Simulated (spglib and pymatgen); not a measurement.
Space group P-3 (No. 147); a = b = 7.2189 Å, c = 5.3125 Å, α = β = 90.00°, γ = 120.00°

```
atom  site  symmetry       x       y       z
----  ----  --------  ------  ------  ------
Ti      1a      -3..  0.0000  0.0000  0.0000
Ti      2d       3..  0.3333  0.6667  0.0513
Ti      6g         1  0.0152  0.3469  0.3490
Ni      1b      -3..  0.0000  0.0000  0.5000
Ni      2d       3..  0.6667  0.3333  0.4007
Ni      6g         1  0.3393  0.3096  0.1371
```

In the conventional cell, repeated periodically, the Ni atom at (0.6667, 0.3333, 0.4007) of the first cell is replaced by Sc; no atom relaxes.

**Question.** Which space group has the crystal after this change?

**Answer.** Trigonal, point group 3 (order 3, from 6), Pearson symbol hP18. Geometry alone; nothing is said of energy. Sites in one of the equivalent settings:

Space group P3 (No. 143); a = 7.219 Å, b = 7.219 Å, c = 5.313 Å, α = 90.00°, β = 90.00°, γ = 120.00°

```csv
atom,site,symmetry,x,y,z
Ti,1a,3..,0.0000,0.0000,0.0000
Ti,1b,3..,0.3333,0.6667,0.0513
Ti,1c,3..,0.6667,0.3333,0.9487
Ti,3d,1,0.0152,0.3469,0.3490
Ti,3d,1,0.3469,0.3317,0.6510
Ni,1a,3..,0.0000,0.0000,0.5000
Ni,1b,3..,0.3333,0.6667,0.5993
Sc,1c,3..,0.6667,0.3333,0.4007
Ni,3d,1,0.0297,0.3393,0.8629
Ni,3d,1,0.3393,0.3096,0.1371
```

Coordinates from mp-2716 of the Materials Project (computed, not measured). Analysis: spglib and pymatgen, 0.01 Å.
